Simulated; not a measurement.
B(AsH2)(OH)(OMe) (CH₆AsBO₂), SMILES O(B([AsH2])O)C. Atoms are numbered in the order given.

```xyz
11

B     -0.1858     0.4650    -0.4446
As     0.4028    -0.4037     1.3287
H     -0.5223    -1.5967     1.1575
H     -0.6098     0.3575     2.1795
O     -0.5710     1.7684    -0.5746
H     -0.6340     2.2360     0.2656
O     -0.0833    -0.3072    -1.5508
C     -0.3872     0.2256    -2.8328
H     -0.2207    -0.5679    -3.5742
H     -1.4367     0.5579    -2.8865
H      0.2592     1.0862    -3.0698
```

Coordinates come from a r2SCAN-D4/def2-SVP optimisation. The structure was generated by enumeration, and PubChem lists no compound with its InChIKey, so it may never have been made. Other conformers were not sampled.

Two levels are set side by side: PBE-D3(BJ)/def2-SVP and r2SCAN-D4/def2-SVP. Each level has its own optimised geometry; the coordinates shown are those of the second. Differences are taken from unrounded values.

```json
[
 {"quantity": "mean bond length (Å)", "r2SCAN-D4": "1.351"},
 {"quantity": "bond B1–As2 (Å)", "r2SCAN-D4": "2.061"},
 {"quantity": "bond B1–O5 (Å)", "r2SCAN-D4": "1.365"},
 {"quantity": "bond B1–O7 (Å)", "r2SCAN-D4": "1.353"},
 {"quantity": "bond O7–C8 (Å)", "r2SCAN-D4": "1.421"},
 {"quantity": "bond As2–H3 (Å)", "r2SCAN-D4": "1.519"},
 {"quantity": "bond As2–H4 (Å)", "r2SCAN-D4": "1.526"},
 {"quantity": "bond O5–H6 (Å)", "r2SCAN-D4": "0.964"},
 {"quantity": "bond C8–H9 (Å)", "r2SCAN-D4": "1.099"},
 {"quantity": "bond C8–H10 (Å)", "r2SCAN-D4": "1.102"},
 {"quantity": "bond C8–H11 (Å)", "r2SCAN-D4": "1.102"}
]
```

### Question
What does PBE-D3(BJ) give, and how far is it from r2SCAN-D4? (The exact figures need the calculation; the answer reports its results.)

### Answer

| quantity | PBE-D3(BJ) | PBE-D3(BJ) minus r2SCAN-D4 |
|---|---|---|
| mean bond length (Å) | 1.361 | 0.010 |
| bond B1–As2 (Å) | 2.075 | 0.015 |
| bond B1–O5 (Å) | 1.373 | 0.007 |
| bond B1–O7 (Å) | 1.361 | 0.008 |
| bond O7–C8 (Å) | 1.425 | 0.004 |
| bond As2–H3 (Å) | 1.537 | 0.017 |
| bond As2–H4 (Å) | 1.543 | 0.017 |
| bond O5–H6 (Å) | 0.972 | 0.008 |
| bond C8–H9 (Å) | 1.107 | 0.008 |
| bond C8–H10 (Å) | 1.111 | 0.008 |
| bond C8–H11 (Å) | 1.111 | 0.009 |

Here PBE gives about what the other level gives.
